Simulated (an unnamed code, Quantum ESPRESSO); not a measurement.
# C6 chain between two In chains: ballistic transmission, part 2 of 4

How well does the junction conduct in the ballistic limit? It is: C6 chain between two In chains.

Quantum ESPRESSO 7.5; plane-wave DFT, PBE, GBRV ultrasoft pseudopotentials; cross-check by the unnamed code with PAW datasets.

So far. Step 2 (Ground state): The run needed 36 iterations to bring the estimated error under 1e-07 Ry; the largest force on any atom, held or free, is 1.73 eV/Å.

## (3) Transmission with pwcond.x

Level of this step: transmission by pwcond, lead and junction from one cell; plane-wave DFT, PBE, GBRV ultrasoft pseudopotentials (Quantum ESPRESSO).

prefixt takes both regions from one run: the lead from 0 to bdl, the scattering region from bdl to bds (units of alat). ikind = 1 puts the same lead on both sides. The program's T_tot counts both spins in a run without spin; the tables below give T per spin.

Contents of cond.in:

```
&inputcond
  outdir = './out'
  prefixt = 'scf'
  tran_file = 'cond.dat'
  bdl = 0.7866666667
  bds = 4.9348533333
  ikind = 1
  ewind = 4.0
  epsproj = 1e-05
  nz1 = 7
  energy0 = 2.0
  denergy = -0.1
/
1
  0.00000000 0.00000000 1.00000000
41
```

Started as:

```bash
> OMP_NUM_THREADS=1 mpirun -n 4 pwcond.x -in cond.in > cond.out
```

Log:

```text
[banner, memory and clock lines left out]
Program PWCOND v.7.5 starts

          URL

     ./out/scf.save/

     IMPORTANT: XC functional enforced from input :
     Exchange-correlation= PBE
                           (   1   4   3   4   0   0   0)
     Any further DFT definition will be discarded
     Please, verify this is what you really want

     Check: negative core charge=   -0.000001

     negative rho (up, down):  8.643E-03 0.000E+00
     Reading collected, re-writing distributed wavefunctions

===== INPUT FILE containing all the regions =====

     GEOMETRY:

     lattice parameter (alat)  =      14.1729  a.u.
     the volume                =   14049.2985 (a.u.)^3
     the cross section         =     200.8724 (a.u.)^2
     l of the unit cell        =       4.9349 (alat)
     number of atoms/cell      =           16
     number of atomic types    =            2

     crystal axes: (cart. coord. in units of alat)
               a(1) = (  1.0000  0.0000  0.0000 )
               a(2) = (  0.0000  1.0000  0.0000 )
               a(3) = (  0.0000  0.0000  4.9349 )

   Cartesian axes

     site n.     atom                  positions (alat units)
          1        In     tau(  1)=(  0.5000  0.5000  4.9349  )
          2        In     tau(  2)=(  0.5000  0.5000  0.3933  )
          3        In     tau(  3)=(  0.5000  0.5000  0.7867  )
          4        In     tau(  4)=(  0.5000  0.5000  1.1800  )
          5        In     tau(  5)=(  0.5000  0.5000  1.5733  )
          6        C      tau(  6)=(  0.5000  0.5000  1.8461  )
          7        C      tau(  7)=(  0.5000  0.5000  2.0101  )
          8        C      tau(  8)=(  0.5000  0.5000  2.1888  )
          9        C      tau(  9)=(  0.5000  0.5000  2.3528  )
         10        C      tau( 10)=(  0.5000  0.5000  2.5314  )
         11        C      tau( 11)=(  0.5000  0.5000  2.6954  )
         12        In     tau( 12)=(  0.5000  0.5000  2.9682  )
         13        In     tau( 13)=(  0.5000  0.5000  3.3615  )
         14        In     tau( 14)=(  0.5000  0.5000  3.7549  )
         15        In     tau( 15)=(  0.5000  0.5000  4.1482  )
         16        In     tau( 16)=(  0.5000  0.5000  4.5415  )

     nr1s                      =           54
     nr2s                      =           54
     nr3s                      =          270
     nr1sx                     =           54
     nr2sx                     =           54
     nr3sx                     =          270
     nr1                       =           60
     nr2                       =           60
     nr3                       =          300
     nr1x                      =           60
     nr2x                      =           60
     nr3x                      =          300

 _______________________________
  Radii of nonlocal spheres:

     type       ibeta     ang. mom.          radius (alat units)
       In         1         0                    0.1706
       In         2         0                    0.1706
       In         3         1                    0.1706
       In         4         1                    0.1706
       In         5         2                    0.1706
       In         6         2                    0.1706
       C          1         0                    0.0930
       C          2         0                    0.0930
       C          3         1                    0.0930
       C          4         1                    0.0930
----- General information -----

--- T calc. with identical leads (ikind=1) ---

     nrx                       =           54
     nry                       =           54
     nz1                       =            7

     energy0               =         2.0E+00
     denergy               =        -1.0E-01
     nenergy               =         41
     ecut2d                =         3.4E+01
     ewind                 =         4.0E+00
     epsproj               =         1.0E-05

     number of k_|| points=    1
                       cryst. coord.
        k(    1) = (   0.0000000   0.0000000), wk =   1.0000000
----- Information about left/right lead -----

     nocros                   =           18
     noins                    =           18
     norb                     =           54
     norbf                    =          210
     nrz                      =           43

      iorb      type   ibeta   ang. mom.   m       position (alat)
        1        1       1        0        1   taunew(   1)=(  0.5000  0.5000  0.0000)
        2        1       2        0        1   taunew(   2)=(  0.5000  0.5000  0.0000)
        3        1       3        1        1   taunew(   3)=(  0.5000  0.5000  0.0000)
        4        1       3        1        2   taunew(   4)=(  0.5000  0.5000  0.0000)
        5        1       3        1        3   taunew(   5)=(  0.5000  0.5000  0.0000)
        6        1       4        1        1   taunew(   6)=(  0.5000  0.5000  0.0000)
        7        1       4        1        2   taunew(   7)=(  0.5000  0.5000  0.0000)
        8        1       4        1        3   taunew(   8)=(  0.5000  0.5000  0.0000)
        9        1       5        2        1   taunew(   9)=(  0.5000  0.5000  0.0000)
       10        1       5        2        2   taunew(  10)=(  0.5000  0.5000  0.0000)
       11        1       5        2        3   taunew(  11)=(  0.5000  0.5000  0.0000)
       12        1       5        2        4   taunew(  12)=(  0.5000  0.5000  0.0000)
       13        1       5        2        5   taunew(  13)=(  0.5000  0.5000  0.0000)
       14        1       6        2        1   taunew(  14)=(  0.5000  0.5000  0.0000)
       15        1       6        2        2   taunew(  15)=(  0.5000  0.5000  0.0000)
       16        1       6        2        3   taunew(  16)=(  0.5000  0.5000  0.0000)
       17        1       6        2        4   taunew(  17)=(  0.5000  0.5000  0.0000)
       18        1       6        2        5   taunew(  18)=(  0.5000  0.5000  0.0000)
       19        1       1        0        1   taunew(  19)=(  0.5000  0.5000  0.3933)
       20        1       2        0        1   taunew(  20)=(  0.5000  0.5000  0.3933)
       21        1       3        1        1   taunew(  21)=(  0.5000  0.5000  0.3933)
       22        1       3        1        2   taunew(  22)=(  0.5000  0.5000  0.3933)
       23        1       3        1        3   taunew(  23)=(  0.5000  0.5000  0.3933)
       24        1       4        1        1   taunew(  24)=(  0.5000  0.5000  0.3933)
       25        1       4        1        2   taunew(  25)=(  0.5000  0.5000  0.3933)
       26        1       4        1        3   taunew(  26)=(  0.5000  0.5000  0.3933)
       27        1       5        2        1   taunew(  27)=(  0.5000  0.5000  0.3933)
[...]
192        1       6        2        5   taunew( 192)=(  0.5000  0.5000  3.7549)
      193        1       1        0        1   taunew( 193)=(  0.5000  0.5000  4.1482)
      194        1       2        0        1   taunew( 194)=(  0.5000  0.5000  4.1482)
      195        1       3        1        1   taunew( 195)=(  0.5000  0.5000  4.1482)
      196        1       3        1        2   taunew( 196)=(  0.5000  0.5000  4.1482)
      197        1       3        1        3   taunew( 197)=(  0.5000  0.5000  4.1482)
      198        1       4        1        1   taunew( 198)=(  0.5000  0.5000  4.1482)
      199        1       4        1        2   taunew( 199)=(  0.5000  0.5000  4.1482)
      200        1       4        1        3   taunew( 200)=(  0.5000  0.5000  4.1482)
      201        1       5        2        1   taunew( 201)=(  0.5000  0.5000  4.1482)
      202        1       5        2        2   taunew( 202)=(  0.5000  0.5000  4.1482)
      203        1       5        2        3   taunew( 203)=(  0.5000  0.5000  4.1482)
      204        1       5        2        4   taunew( 204)=(  0.5000  0.5000  4.1482)
      205        1       5        2        5   taunew( 205)=(  0.5000  0.5000  4.1482)
      206        1       6        2        1   taunew( 206)=(  0.5000  0.5000  4.1482)
      207        1       6        2        2   taunew( 207)=(  0.5000  0.5000  4.1482)
      208        1       6        2        3   taunew( 208)=(  0.5000  0.5000  4.1482)
      209        1       6        2        4   taunew( 209)=(  0.5000  0.5000  4.1482)
      210        1       6        2        5   taunew( 210)=(  0.5000  0.5000  4.1482)
 ngper, shell number =          545          70
 ngper, n2d =          545         180
---  E-Ef =    2.0000000  k =    0.0000000   0.0000000
---  ie =          1  ik =          1
 Nchannels of the left tip =            3
 Right moving states:
   k1(2pi/a)   k2(2pi/a)   E-Ef (eV)
   0.3118738   0.0000089   2.0000000
  -0.3173515   0.0000047   2.0000000
  -0.3173515   0.0000047   2.0000000
 Left moving states:
   k1(2pi/a)   k2(2pi/a)   E-Ef (eV)
  -0.3118736   0.0000089   2.0000000
   0.3173516   0.0000047   2.0000000
   0.3173516   0.0000047   2.0000000

 to transmit
 Band j to band i transmissions and reflections:
    j         i     |T_ij|^2    |R_ij|^2

    1 -->     1     0.00000     1.00000
    1 -->     2     0.00000     0.00000
    1 -->     3     0.00000     0.00000
   Total T_j, R_j =    0.00000  1.00000

    2 -->     1     0.00000     0.00000
    2 -->     2     0.99988     0.00008
    2 -->     3     0.00000     0.00003
   Total T_j, R_j =    0.99988  0.00012

    3 -->     1     0.00000     0.00000
    3 -->     2     0.00000     0.00003
    3 -->     3     0.99988     0.00008
   Total T_j, R_j =    0.99988  0.00012

E-Ef(ev), T(x2 spins) =    2.0000000   3.9995378
---  E-Ef =    1.9000000  k =    0.0000000   0.0000000
---  ie =          2  ik =          1
 Nchannels of the left tip =            3
 Right moving states:
   k1(2pi/a)   k2(2pi/a)   E-Ef (eV)
   0.3040034   0.0000089   1.9000000
  -0.3352661   0.0000047   1.9000000
  -0.3352661   0.0000047   1.9000000
 Left moving states:
   k1(2pi/a)   k2(2pi/a)   E-Ef (eV)
  -0.3040032   0.0000089   1.9000000
   0.3352663   0.0000047   1.9000000
   0.3352663   0.0000047   1.9000000

 to transmit
 Band j to band i transmissions and reflections:
    j         i     |T_ij|^2    |R_ij|^2

    1 -->     1     0.00001     0.99999
    1 -->     2     0.00000     0.00000
    1 -->     3     0.00000     0.00000
   Total T_j, R_j =    0.00001  0.99999

    2 -->     1     0.00000     0.00000
    2 -->     2     0.99998     0.00002
    2 -->     3     0.00000     0.00001
   Total T_j, R_j =    0.99998  0.00002

    3 -->     1     0.00000     0.00000
    3 -->     2     0.00000     0.00001
    3 -->     3     0.99998     0.00002
   Total T_j, R_j =    0.99998  0.00002

E-Ef(ev), T(x2 spins) =    1.9000000   3.9999113
---  E-Ef =    1.8000000  k =    0.0000000   0.0000000
---  ie =          3  ik =          1
 Nchannels of the left tip =            3
 Right moving states:
   k1(2pi/a)   k2(2pi/a)   E-Ef (eV)
   0.2960919   0.0000089   1.8000000
  -0.3534206   0.0000047   1.8000000
  -0.3534206   0.0000047   1.8000000
 Left moving states:
   k1(2pi/a)   k2(2pi/a)   E-Ef (eV)
  -0.2960918   0.0000089   1.8000000
   0.3534206   0.0000047   1.8000000
   0.3534206   0.0000047   1.8000000

 to transmit
 Band j to band i transmissions and reflections:
    j         i     |T_ij|^2    |R_ij|^2

    1 -->     1     0.00001     0.99999
    1 -->     2     0.00000     0.00000
    1 -->     3     0.00000     0.00000
   Total T_j, R_j =    0.00001  0.99999

    2 -->     1     0.00000     0.00000
    2 -->     2     1.00000     0.00000
    2 -->     3     0.00000     0.00000
   Total T_j, R_j =    1.00000  0.00000

    3 -->     1     0.00000     0.00000
    3 -->     2     0.00000     0.00000
    3 -->     3     1.00000     0.00000
   Total T_j, R_j =    1.00000  0.00000

E-Ef(ev), T(x2 spins) =    1.8000000   4.0000139
[... further energies and points left out ...]
---  E-Ef =   -1.8000000  k =    0.0000000   0.0000000
---  ie =         39  ik =          1
 Nchannels of the left tip =            0
 Right moving states:
   k1(2pi/a)   k2(2pi/a)   E-Ef (eV)
 Left moving states:
   k1(2pi/a)   k2(2pi/a)   E-Ef (eV)

 to transmit
          E-Ef(ev), T =   -1.8000000   0.0000000
---  E-Ef =   -1.9000000  k =    0.0000000   0.0000000
---  ie =         40  ik =          1
 Nchannels of the left tip =            0
 Right moving states:
   k1(2pi/a)   k2(2pi/a)   E-Ef (eV)
 Left moving states:
   k1(2pi/a)   k2(2pi/a)   E-Ef (eV)

 to transmit
          E-Ef(ev), T =   -1.9000000   0.0000000
---  E-Ef =   -2.0000000  k =    0.0000000   0.0000000
---  ie =         41  ik =          1
 Nchannels of the left tip =            1
 Right moving states:
   k1(2pi/a)   k2(2pi/a)   E-Ef (eV)
  -0.0167970   0.0000076  -2.0000000
 Left moving states:
   k1(2pi/a)   k2(2pi/a)   E-Ef (eV)
   0.0167971   0.0000076  -2.0000000

 to transmit
 Band j to band i transmissions and reflections:
    j         i     |T_ij|^2    |R_ij|^2

    1 -->     1     0.00000     1.00000
   Total T_j, R_j =    0.00000  1.00000

E-Ef(ev), T(x2 spins) =   -2.0000000   0.0000090
   T_tot     2.00000      0.39995E+01
   T_tot     1.90000      0.39999E+01
   T_tot     1.80000      0.40000E+01
   T_tot     1.70000      0.39999E+01
   T_tot     1.60000      0.39998E+01
   T_tot     1.50000      0.39999E+01
   T_tot     1.40000      0.39995E+01
   T_tot     1.30000      0.39943E+01
   T_tot     1.20000      0.39706E+01
   T_tot     1.10000      0.38202E+01
   T_tot     1.00000      0.39633E+01
   T_tot     0.90000      0.38364E+01
   T_tot     0.80000      0.36948E+01
   T_tot     0.70000      0.35274E+01
   T_tot     0.60000      0.33180E+01
   T_tot     0.50000      0.30453E+01
   T_tot     0.40000      0.27251E+01
   T_tot     0.30000      0.24396E+01
   T_tot     0.20000      0.22930E+01
   T_tot     0.10000      0.23210E+01
   T_tot    -0.00000      0.23015E+01
   T_tot    -0.10000      0.20054E+01
   T_tot    -0.20000      0.15233E-04
   T_tot    -0.30000      0.14678E-04
   T_tot    -0.40000      0.14057E-04
   T_tot    -0.50000      0.13353E-04
   T_tot    -0.60000      0.12544E-04
   T_tot    -0.70000      0.11591E-04
   T_tot    -0.80000      0.10431E-04
   T_tot    -0.90000      0.89615E-05
   T_tot    -1.00000      0.70067E-05
   T_tot    -1.10000      0.42487E-05
   T_tot    -1.20000      0.69263E-07
   T_tot    -1.30000      0.00000E+00
   T_tot    -1.40000      0.00000E+00
   T_tot    -1.50000      0.00000E+00
   T_tot    -1.60000      0.00000E+00
   T_tot    -1.70000      0.00000E+00
   T_tot    -1.80000      0.00000E+00
   T_tot    -1.90000      0.00000E+00
   T_tot    -2.00000      0.89818E-05

Note: The following floating-point exceptions are signalling: IEEE_UNDERFLOW_FLAG
Note: The following floating-point exceptions are signalling: IEEE_UNDERFLOW_FLAG
Note: The following floating-point exceptions are signalling: IEEE_UNDERFLOW_FLAG
Note: The following floating-point exceptions are signalling: IEEE_UNDERFLOW_FLAG
```

Read from the output:

- lead channels at the Fermi level, one spin: 3
- transmission at the Fermi level, one spin: 1.151
- conductance: 1.151 G₀

Per spin. Open channels against energy, zero at the Fermi level:

energy (eV), open channels and a bar:
```
    -2.00       1.00 ##########
    -1.90       0.00 
    -1.70       0.00 
    -1.60       0.00 
    -1.40       0.00 
    -1.30       0.00 
    -1.20       1.00 ##########
    -1.00       1.00 ##########
    -0.90       1.00 ##########
    -0.80       1.00 ##########
    -0.60       1.00 ##########
    -0.50       1.00 ##########
    -0.30       1.00 ##########
    -0.20       1.00 ##########
    -0.10       3.00 ##############################
     0.00       3.00 ##############################
     0.10       3.00 ##############################
     0.20       3.00 ##############################
     0.30       3.00 ##############################
     0.50       3.00 ##############################
     0.60       3.00 ##############################
     0.80       3.00 ##############################
     0.90       3.00 ##############################
     1.00       3.00 ##############################
     1.20       3.00 ##############################
     1.30       3.00 ##############################
     1.40       3.00 ##############################
     1.60       3.00 ##############################
     1.70       3.00 ##############################
     1.90       3.00 ##############################
     2.00       3.00 ##############################
```

Per spin. Transmission against energy, zero at the Fermi level:

```csv
energy (eV),transmission
-2.00,4.5e-6
-1.80,0
-1.60,0
-1.40,0
-1.20,3.5e-8
-1.00,3.5e-6
-0.90,4.5e-6
-0.70,5.8e-6
-0.50,6.7e-6
-0.30,7.3e-6
-0.10,1.00
0.00,1.15
0.10,1.16
0.30,1.22
0.50,1.52
0.70,1.76
0.90,1.92
1.00,1.98
1.20,1.99
1.40,2.00
1.60,2.00
1.80,2
2.00,2.00
```

At no point does T exceed the number of channels.

(Continued in part 3 of 4.)

[Logs are printed without paths, hosts, clocks, repeated set-up lines and the standing remarks that a program may print on its own settings, such as how far it seeks lower states.]

[Hosts, paths, dates, database ids (printed as entryN), source tags and the programs' standing remarks are cut or masked in the printed files.]

[Maps of the electrostatic potential energy from the unnamed code leave out the sawtooth potential of an applied field or a dipole correction, so their vacuum need not be flat; planar profiles and work functions include it.]
